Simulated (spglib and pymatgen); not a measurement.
Data:

```yaml
crystal:
  lattice:
    - [7.15168, -2.15021, 0.00000]
    - [7.15168, 2.15021, 0.00000]
    - [-3.04633, 0.00000, 23.74383]
  atoms:
    - { symbol: Bi, position: [0.75150, 0.75150, 0.91330] }
    - { symbol: Bi, position: [0.24850, 0.24850, 0.08670] }
    - { symbol: Bi, position: [0.93850, 0.93850, 0.62270] }
    - { symbol: Bi, position: [0.06150, 0.06150, 0.37730] }
    - { symbol: Pb, position: [0.50000, 0.50000, 0.00000] }
    - { symbol: Pb, position: [0.64650, 0.64650, 0.54200] }
    - { symbol: Pb, position: [0.35350, 0.35350, 0.45800] }
    - { symbol: Pb, position: [0.01080, 0.01080, 0.83680] }
    - { symbol: Pb, position: [0.98920, 0.98920, 0.16320] }
    - { symbol: Pb, position: [0.23260, 0.23260, 0.71810] }
    - { symbol: Pb, position: [0.76740, 0.76740, 0.28190] }
    - { symbol: Se, position: [0.13160, 0.13160, 0.96010] }
    - { symbol: Se, position: [0.86840, 0.86840, 0.03990] }
    - { symbol: Se, position: [0.37360, 0.37360, 0.88190] }
    - { symbol: Se, position: [0.62640, 0.62640, 0.11810] }
    - { symbol: Se, position: [0.29220, 0.29220, 0.58960] }
    - { symbol: Se, position: [0.70780, 0.70780, 0.41040] }
    - { symbol: Se, position: [0.64230, 0.64230, 0.80670] }
    - { symbol: Se, position: [0.35770, 0.35770, 0.19330] }
    - { symbol: Se, position: [0.57670, 0.57670, 0.65250] }
    - { symbol: Se, position: [0.42330, 0.42330, 0.34750] }
    - { symbol: Se, position: [0.00000, 0.00000, 0.50000] }
    - { symbol: Se, position: [0.87690, 0.87690, 0.73030] }
    - { symbol: Se, position: [0.12310, 0.12310, 0.26970] }
```

Task: Reduce this cell to its standard setting and name the space group.

Result: Monoclinic, point group 2/m, Pearson symbol mS48; the primitive cell holds 24 atoms. Sites, in one of the equivalent choices of origin:

Space group C2/m (No. 12); a = 14.303 Å, b = 4.300 Å, c = 23.938 Å, α = 90.00°, β = 97.31°, γ = 90.00°

```csv
atom,site,symmetry,x,y,z
Bi,4i,m,0.2485,0.0000,0.0867
Bi,4i,m,0.0615,0.0000,0.3773
Pb,2b,2/m,0.0000,0.5000,0.0000
Pb,4i,m,0.3535,0.0000,0.4580
Pb,4i,m,0.0108,0.0000,0.8368
Pb,4i,m,0.2326,0.0000,0.7181
Se,4i,m,0.3684,0.5000,0.0399
Se,4i,m,0.6264,0.0000,0.1181
Se,4i,m,0.2922,0.0000,0.5896
Se,4i,m,0.3577,0.0000,0.1933
Se,4i,m,0.4233,0.0000,0.3475
Se,2c,2/m,0.5000,0.5000,0.5000
Se,4i,m,0.1231,0.0000,0.2697
```

Coordinates from mp-1190436 of the Materials Project (computed, not measured). Worked out with spglib and pymatgen to 0.01 Å.
